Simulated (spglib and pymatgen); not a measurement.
KAg₃Se₂: one structure

Space group C2/m (No. 12); a = 16.548 Å, b = 4.366 Å, c = 8.895 Å, α = γ = 90.00°, β = 115.14°

| atom | site | symmetry | x | y | z |
|---|---|---|---|---|---|
| K | 4i | m | 0.1359 | 0.0000 | 0.0510 |
| Ag | 4i | m | 0.0564 | 0.0000 | 0.4029 |
| Ag | 4i | m | 0.3124 | 0.0000 | 0.5635 |
| Ag | 4i | m | 0.4080 | 0.0000 | 0.3547 |
| Se | 4i | m | 0.0152 | 0.5000 | 0.2089 |
| Se | 4i | m | 0.2027 | 0.0000 | 0.7062 |

Which reflections appear in the electron diffraction pattern down [210]?

one of each Friedel pair, out to 0.75 1/Å (kinematic intensities, thin crystal, no double diffraction; above 0.5 % of the strongest):

```json
[
 {"hkl": "001", "g (1/Å)": "0.124", "d (Å)": "8.053", "I (%)": "100"},
 {"hkl": "003", "g (1/Å)": "0.373", "d (Å)": "2.684", "I (%)": "28"},
 {"hkl": "004", "g (1/Å)": "0.497", "d (Å)": "2.013", "I (%)": "8.0"},
 {"hkl": "005", "g (1/Å)": "0.621", "d (Å)": "1.611", "I (%)": "22"},
 {"hkl": "006", "g (1/Å)": "0.745", "d (Å)": "1.342", "I (%)": "7.0"}
]
```

Structure: Materials Project mp-9782, relaxed with DFT. Worked out with spglib and pymatgen to 0.01 Å.
